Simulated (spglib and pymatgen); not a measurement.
Space group R3m, hexagonal axes (No. 160); a = 3.5716 Å, b = 3.5716 Å, c = 20.0044 Å, α = 90.00°, β = 90.00°, γ = 120.00°

```json
[
 {"atom": "Na", "site": "3a", "symmetry": "3m", "x": "0.0000", "y": "0.0000", "z": "0.8338"},
 {"atom": "V", "site": "3a", "symmetry": "3m", "x": "0.0000", "y": "0.0000", "z": "0.0022"},
 {"atom": "S", "site": "3a", "symmetry": "3m", "x": "0.0000", "y": "0.0000", "z": "0.4023"},
 {"atom": "S", "site": "3a", "symmetry": "3m", "x": "0.0000", "y": "0.0000", "z": "0.6017"}
]
```

### Question
Which reflections appear in the electron diffraction pattern down [011]?

### Answer
one of each Friedel pair, out to 0.98 1/Å (kinematic intensities, thin crystal, no double diffraction; above 0.5 % of the strongest):

```csv
hkl,g (1/Å),d (Å),I (%)
0 1 -1,0.327,3.057,20
0 2 -2,0.654,1.528,55
3 -1 1,0.857,1.167,3.3
3 -2 2,0.861,1.161,27
300,0.970,1.031,100
3 -3 3,0.981,1.019,9.9
0 3 -3,0.981,1.019,9.9
```

The structure is the DFT-relaxed one (GGA, GGA+U or r2SCAN) of Materials Project entry mp-10225. Analysis: spglib and pymatgen, 0.01 Å.
